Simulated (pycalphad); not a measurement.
CALPHAD calculation (pycalphad, COST 507 light-alloy database (1999)), 1 atm. The database dates from 1999; later assessments differ in places, in temperatures and in the compounds included. Amounts are mole fractions of atoms. Kinetics are ignored, which matters at the lower temperatures.

Q: Give the equilibrium state of Ti-20.7Ta (at.%) at 627 °C.

A: hcp, fraction 0.504, with 3.4 Ta at.%; bcc, fraction 0.496, with 38.2 Ta at.%.

Q: Give the equilibrium state of Ti-20.7Ta (at.%) at 1827 °C.

A: bcc, fraction 0.935, with 21.2 Ta at.%; liquid, fraction 0.065, with 13.3 Ta at.%.
